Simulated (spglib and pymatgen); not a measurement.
Space group P-6m2 (No. 187); a = 3.5988 Å, b = 3.5988 Å, c = 5.7827 Å, α = 90.00°, β = 90.00°, γ = 120.00°

```csv
atom,site,symmetry,x,y,z
Y,1a,-6m2,0.0000,0.0000,0.0000
Er,1d,-6m2,0.3333,0.6667,0.5000
```

All Er atoms are moved by 0.15 Å along [010], the rest is kept.

What space group results, and how do the sites split?

Monoclinic, point group m (order 2, from 12), Pearson symbol mP2. Geometry alone; nothing is said of energy. Sites in one of the equivalent settings:

Space group Pm (No. 6); a = 3.5988 Å, b = 5.7827 Å, c = 3.5988 Å, α = 90.00°, β = 120.00°, γ = 90.00°

| atom | site | symmetry | x | y | z |
|---|---|---|---|---|---|
| Y | 1a | m | 0.0000 | 0.0000 | 0.0000 |
| Er | 1b | m | 0.3333 | 0.5000 | 0.7083 |

Structure: Materials Project mp-1215904, relaxed with DFT. Worked out with spglib and pymatgen to 0.01 Å.
